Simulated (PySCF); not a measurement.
Series nitrenes, diatomics and small unsaturated species, computed as singlets and as triplets. Isolated molecules, 0 K electronic values unless said otherwise. One relaxed conformer stands for each flexible species; it need not be the lowest. Strings in code marks are SMILES.

Computed with PySCF 2.14.0 with PBE-D3(BJ)/def2-TZVP // B3LYP-D3(BJ)/def2-TZVP. 

```
species                                             dipole moment (D)  highest occupied spin orbital (eV)
--------------------------------------------------  -----------------  ----------------------------------
multiplicity 1 (`[Si]=C` (lower singlet))                        0.05                                   –
multiplicity 3 (`[Si]=C` (excited triplet))                      1.73                               -3.86
multiplicity 1 (`[C]=C=C` (lower singlet))                       4.41                                   –
multiplicity 1 (`[B]F` (lower singlet))                          1.09                                   –
multiplicity 1 (`[Al][Cl]` (lower singlet))                       ___                                   –
multiplicity 1 (`[O+]#[Si-]` (lower singlet))                    2.79                                   –
multiplicity 3 (`[Si-]#[O+]` (excited triplet))                   ___                               -3.89
multiplicity 3 (`[SiH2]=[SiH2]` (excited triplet))               0.02                               -5.24
multiplicity 1 (`C=O` (lower singlet))                           2.14                                   –
multiplicity 1 (`C#C` (lower singlet))                            ___                                   –
multiplicity 1 (`C=N` (lower singlet))                           1.91                                   –
multiplicity 3 (`BN` (excited triplet))                             –                               -3.59
```

Task: Fill in the missing entries.

Result: 
- multiplicity 1 (`[Al][Cl]` (lower singlet)), dipole moment (D): 1.49
- multiplicity 3 (`[Si-]#[O+]` (excited triplet)), dipole moment (D): 2.48
- multiplicity 1 (`C#C` (lower singlet)), dipole moment (D): 0.00
